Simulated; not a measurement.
disilene anion (H4Si2), SMILES [SiH2]=[SiH2] (connectivity only; charge and spin as stated), charge -1, multiplicity 2.

Coordinates come from a PBE-D3(BJ)/def2-TZVPD optimisation. The spin state was assumed, not searched.

Two levels are set side by side: PBE/def2-TZVPD and CAM-B3LYP/def2-TZVPD. Energy differences of separate SCF runs at the same geometry; the states with an electron removed or added have multiplicity 1. Differences are taken from unrounded values.

```
quantity                         CAM-B3LYP   PBE  PBE minus CAM-B3LYP
-------------------------------  ---------  ----  -------------------
vertical ionisation energy (eV)       1.92  1.74                -0.19
```
